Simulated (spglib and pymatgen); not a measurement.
Space group C2/m (No. 12); a = 13.3342 Å, b = 3.9373 Å, c = 10.3089 Å, α = γ = 90.00°, β = 129.74°

| atom | site | symmetry | x | y | z |
|---|---|---|---|---|---|
| Tb | 4i | m | 0.0577 | 0.5000 | 0.3488 |
| Tb | 4i | m | 0.2560 | 0.5000 | 0.1394 |
| Se | 4i | m | 0.1651 | 0.0000 | 0.2714 |
| Se | 2c | 2/m | 0.5000 | 0.5000 | 0.5000 |
| N | 4i | m | 0.3517 | 0.0000 | 0.1378 |

Problem. Which lines does a powder of this crystal give with neutron radiation (λ = 1.5401 Å)?

Solution. Simulated powder pattern, neutron, λ = 1.5401 Å (kinematic, ideal powder, no thermal factors, coherent scattering alone; the 30 strongest lines at most, above 1 %, up to 2θ = 90°):

```json
[
 {"2θ (°)": "13.27", "d (Å)": "6.667", "I/Imax (%)": "30", "hkl": "(-2 0 1)"},
 {"2θ (°)": "17.44", "d (Å)": "5.078", "I/Imax (%)": "13", "hkl": "(-2 0 2)"},
 {"2θ (°)": "26.01", "d (Å)": "3.421", "I/Imax (%)": "25", "hkl": "(201)"},
 {"2θ (°)": "28.99", "d (Å)": "3.076", "I/Imax (%)": "11", "hkl": "(111)"},
 {"2θ (°)": "30.86", "d (Å)": "2.894", "I/Imax (%)": "100", "hkl": "(-3 1 2)"},
 {"2θ (°)": "34.91", "d (Å)": "2.567", "I/Imax (%)": "20", "hkl": "(-3 1 3)"},
 {"2θ (°)": "36.42", "d (Å)": "2.464", "I/Imax (%)": "26", "hkl": "(202)"},
 {"2θ (°)": "36.66", "d (Å)": "2.448", "I/Imax (%)": "11", "hkl": "(-2 0 4)"},
 {"2θ (°)": "37.03", "d (Å)": "2.425", "I/Imax (%)": "12", "hkl": "(-1 1 3)"},
 {"2θ (°)": "41.94", "d (Å)": "2.152", "I/Imax (%)": "17", "hkl": "(-3 1 4)"},
 {"2θ (°)": "43.88", "d (Å)": "2.061", "I/Imax (%)": "13", "hkl": "(-4 0 5)"},
 {"2θ (°)": "44.28", "d (Å)": "2.043", "I/Imax (%)": "59", "hkl": "(-5 1 1)"},
 {"2θ (°)": "46.05", "d (Å)": "1.969", "I/Imax (%)": "40", "hkl": "(020)"},
 {"2θ (°)": "46.78", "d (Å)": "1.940", "I/Imax (%)": "24", "hkl": "(-1 1 4)"},
 {"2θ (°)": "47.02", "d (Å)": "1.930", "I/Imax (%)": "11", "hkl": "(-6 0 5)"},
 {"2θ (°)": "53.65", "d (Å)": "1.706", "I/Imax (%)": "19", "hkl": "(221)+(-7 1 3)"},
 {"2θ (°)": "56.23", "d (Å)": "1.634", "I/Imax (%)": "21", "hkl": "(-8 0 3)"},
 {"2θ (°)": "57.62", "d (Å)": "1.598", "I/Imax (%)": "11", "hkl": "(114)"},
 {"2θ (°)": "58.04", "d (Å)": "1.587", "I/Imax (%)": "19", "hkl": "(511)"},
 {"2θ (°)": "58.55", "d (Å)": "1.575", "I/Imax (%)": "16", "hkl": "(-5 1 6)"},
 {"2θ (°)": "60.08", "d (Å)": "1.538", "I/Imax (%)": "22", "hkl": "(222)"},
 {"2θ (°)": "61.04", "d (Å)": "1.516", "I/Imax (%)": "16", "hkl": "(313)"},
 {"2θ (°)": "65.49", "d (Å)": "1.424", "I/Imax (%)": "13", "hkl": "(-4 2 5)"},
 {"2θ (°)": "67.93", "d (Å)": "1.378", "I/Imax (%)": "13", "hkl": "(-6 2 5)"},
 {"2θ (°)": "68.47", "d (Å)": "1.369", "I/Imax (%)": "11", "hkl": "(223)"},
 {"2θ (°)": "68.89", "d (Å)": "1.361", "I/Imax (%)": "19", "hkl": "(-7 1 7)"},
 {"2θ (°)": "75.53", "d (Å)": "1.257", "I/Imax (%)": "28", "hkl": "(-8 2 3)"},
 {"2θ (°)": "75.73", "d (Å)": "1.254", "I/Imax (%)": "24", "hkl": "(-3 3 2)+(-8 2 5)"},
 {"2θ (°)": "77.22", "d (Å)": "1.234", "I/Imax (%)": "19", "hkl": "(711)"},
 {"2θ (°)": "84.04", "d (Å)": "1.150", "I/Imax (%)": "23", "hkl": "(-5 3 1)"}
]
```

The structure is the DFT-relaxed one (GGA, GGA+U or r2SCAN) of Materials Project entry mp-30291. (spglib and pymatgen; tolerance 0.01 Å.)
